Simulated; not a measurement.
A self-consistent single point of GeO₂ (P4_2/mnm, 6 atoms in the cell) with the unnamed code.

Computed with PBE0, default PAW files made with PBE (plane waves; the unnamed code).

```xyz
6
Lattice="4.4985 0.0000 0.0000 0.0000 4.4985 0.0000 0.0000 0.0000 2.9326" Properties=species:S:1:pos:R:3 pbc="T T T"
Ge     2.2492     2.2492     1.4663
Ge     0.0000     0.0000     0.0000
O      3.1230     3.1230     0.0000
O      1.3755     1.3755     0.0000
O      3.6247     0.8737     1.4663
O      0.8737     3.6247     1.4663
```

Reference input (self-consistent single point, DFT, HSE06, plane waves, default PAW files made with PBE): basis.ecutwfc = 30.9 Ry; kpoints.mp_grid.grid = 4 4 6; hamiltonian.xc = hse06; hamiltonian.pseudopotentials = {kind: paw} (the program's default PAW files); scf.occupations.method = fermi_dirac; scf.occupations.width = 0.0037 Ry. This run's input differs from it in these lines:

Input for the unnamed code:
```diff
@@ -17,3 +17,3 @@
 hamiltonian:
-  xc: hse06
+  xc: pbe0
   pseudopotentials: { kind: paw }
```

Log, with long lists cut:

```
   [... inner SCF lines left out ...]
SCF 1 stopped early in 2 iterations: F = -10859.326663 eV  dr2 = 7.25e-5
Functional: x = 0.75 pbe(κ = 0.804, μ = 0.2195149727645171) + 0.25 exact, c = pbe(β = 0.06672455060314922)
Exchange kernel: α = 0.2500, full range, Wigner–Seitz truncation, v(0) = 10931.6955 eV·Å³, q-mesh 4×4×6, nearest image of the exchange supercell L = 17.60 Å, …
SCF 2 stopped early in 6 iterations: F = -10860.742400 eV  dr2 = 5.56e-6
hybrid outer 1: dexx = +3.458e-2 eV, tail = 1.38e-4 eV
Exchange kernel: α = 0.2500, full range, Wigner–Seitz truncation, v(0) = 10931.6955 eV·Å³, q-mesh 4×4×6, nearest image of the exchange supercell L = 17.60 Å, …
SCF 3 converged in 5 iterations: F = -10860.742718 eV  dr2 = 1.15e-10
hybrid outer 2: dexx = +1.560e-6 eV, tail = 5.12e-8 eV, Δε = 3.33e-3 eV (about 9.45e-5 eV left of the loop's levels), ΔF = 3.29e-3 eV/Å (tail 7.57e-4)
hybrid SCF converged: 2 outer / 11 inner (+2 warm-up), last move |dexx| = 1.56e-6 eV, tail = 5.12e-8 eV
Stability not checked (fock_operator)
Free energy (F): -10860.742719 eV
Frozen-core exchange: fock
Internal energy: -10860.742719 eV  (E = F + TS)
E sigma→0 (E₀):  -10860.742719 eV
Fermi energy:    9.370947 eV
--- Forces (eV/Å), atoms counted from 1 ---
  atom   1  Ge    -0.00000000    -0.00000000    -0.00000000
  atom   2  Ge     0.00000000    -0.00000000    -0.00000000
  atom   3  O     -0.29478178    -0.29478178    -0.00000000
  atom   4  O      0.29478178     0.29478178     0.00000000
  atom   5  O      0.29478178    -0.29478178     0.00000000
  atom   6  O     -0.29478178     0.29478178    -0.00000000
--- Stress (GPa, compression-positive) ---
      -14.257566       0.000000       0.000000
        0.000000     -14.257566       0.000000
        0.000000       0.000000     -19.454786
  P = ⅓ Tr σ = -15.9900 GPa (-159.900 kbar)
  The stress holds the Pulay correction. Without it, at fixed plane waves, as pw.x and ABINIT print it: P = -16.5925 GPa
```

The run converged, with 13 iterations in all over 3 SCF loops. Against the reference run the pressure goes from -15.87 to -15.99 GPa, the largest force hardly changes (0.416 to 0.417 eV/Å) and the gap on the mesh goes from 2.793 to 3.509 eV.

The starting cell comes from a database of computed structures (which also holds hypothetical and non-ambient phases and stackings), without a prior relaxation at this level. Its lattice was rescaled by a random factor within 2.5 % of one. With a pressure of about -16 GPa the cell is away from its equilibrium volume at this level. The unnamed code's pressure includes its estimate of the finite-basis (Pulay) stress. Without the estimate this run gives -16.59 GPa.

Cost on one core of a shared machine: roughly 50 s.
